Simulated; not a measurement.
DFT, r2SCAN, plane waves, its soft PAW files of 3 December: Y3Al7Cu2, supercell, atoms displaced (from the phase in space group 166, mp-865990) (Al7Cu2Y3), 12 atoms. Basis and mesh were picked for this test and aren't claimed converged.

```yaml
cell: 9.01, 9.01, 9.01 Å; 35.3, 35.3, 35.3°
distance_to_the_nearest_atom: 2.48 to 3.15 Å
task: single point
k mesh: 4×4×4
hamiltonian.xc: r2scan
kind_of_files: paw
scf.occupations.method: fermi_dirac
scf.occupations.width: 0.2 eV
output.forces: true
binding of workers (--pin): off
k-point pools (--kpoint-pools): 1
memory maximum (--max-ram): 8GiB
accuracy: medium (default)
basis.precision: auto (default)
basis.xc_grid: 4 (default)
scf.eigensolver.kind: auto (default)
scf.convergence.dr2_threshold: 2.18921e-07 (default)
scf.lower_state_search: light (default)
k-points after symmetry: 36
bands_at_the_start: 61
electrons: 92
plane waves at Γ: 5551
cutoff (eV): 500
FFT grid: 40×40×72
symmetry_operations: 1
```

Settings of this run: scf.mixing.algorithm = anderson, scf.mixing.preconditioner = auto, scf.mixing.ndim = 1; 4 threads.

```tsv
iteration	dr2 (eV)	Hψ
1	1.76e3	9309
2	3.92e2	13760
3	2.47e0	15751
4	4.38e1	8467
5	1.57e0	6732
6	1.15e1	6304
7	5.67e0	6275
8	7.60e0	6157
9	1.18e1	6375
10	1.15e1	6560
11	2.09e1	6969
12	1.99e1	7741
13	3.35e1	7525
14	3.13e1	8953
…	…	…
21	4.43e1	9392
22	4.52e1	8609
23	4.29e1	9301
24	4.37e1	8746
25	4.30e1	9249
26	4.33e1	8784
27	4.37e1	9261
28	4.36e1	8799
…	…	…
33	1.69e1	19601
34	4.06e-2	15383
35	2.31e-4	11886
36	7.61e-6	8370
37	2.25e-6	6726
38	1.11e-7	7703
39	1.60e-8	6952
40	1.60e-8	7809
```

It converged after 40 SCF iterations. The residual passes the threshold 2 iterations ahead of the end: the program's stop has further conditions (on the energy's change, on-site and spin residuals, and checks that can put off the close).

Task: Which change of one setting makes this cycle converge in far fewer steps?

Result: One answer among several that fit: scf.mixing.ndim = not set (16 SCF iterations) or scf.mixing.ndim = 16 (17 SCF iterations) or scf.mixing.ndim = 4 (19 SCF iterations), all else kept. In that run the program took: scf.eigensolver.kind band_cg, --slots 4. The first change moves the result by: energy under 0.001 meV/atom, forces (largest component) 0.11 meV/Å. Counts are of single runs.

Keys are those of the program.
